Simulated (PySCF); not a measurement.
Gas-phase reaction: 2 SiH3F + 3 SiCl2 = SiCl2F2 + 4 SiHCl + 2 H

Computed with PySCF and rigid-rotor harmonic-oscillator thermochemistry at 1 bar. † marks an energy on the PBE0/def2-TZVP geometry and frequencies; other levels use their own. CCSD(T) freezes the core. 6-31G* has spherical d functions here. Open shells (unrestricted): H (multiplicity 2); the rest are closed-shell singlets. B3LYP is the form with VWN-RPA correlation. SiHCl: computed as isolated molecules; such fragments, hydroxides, amides, oligomers or adducts are transient or little studied in the gas. CCSD(T) isn't extrapolated to the basis-set limit; its ΔH°(298 K) is 717.3 kJ in def2-SVP and 738.4 kJ in def2-TZVPP. The harmonic model lacks anharmonicity and excited electronic states, which grow with temperature; levels with a mode under 35 cm⁻¹ are left out.

ΔH° and ΔS° at 298 K: B3LYP/6-31G* 743 kJ, 235 J/K; B3LYP/def2-TZVP† 762 kJ, 235 J/K; CCSD(T)/def2-SVP† 717 kJ, 235 J/K; M06-2X/def2-TZVP† 745 kJ, 235 J/K.

With the heat capacities included, give log10 K (1 bar) at 500, 800, 1200, 1800, 2500 K from B3LYP/6-31G*, B3LYP/def2-TZVP†, CCSD(T)/def2-SVP†, M06-2X/def2-TZVP†.


```csv
T (K),B3LYP/6-31G*,B3LYP/def2-TZVP†,CCSD(T)/def2-SVP†,M06-2X/def2-TZVP†
500,-65.2,-67.1,-62.4,-65.3
800,-35.7,-36.9,-34.0,-35.8
1200,-19.2,-20.0,-18.0,-19.3
1800,-8.1,-8.7,-7.4,-8.2
2500,-1.9,-2.4,-1.4,-2.0
```
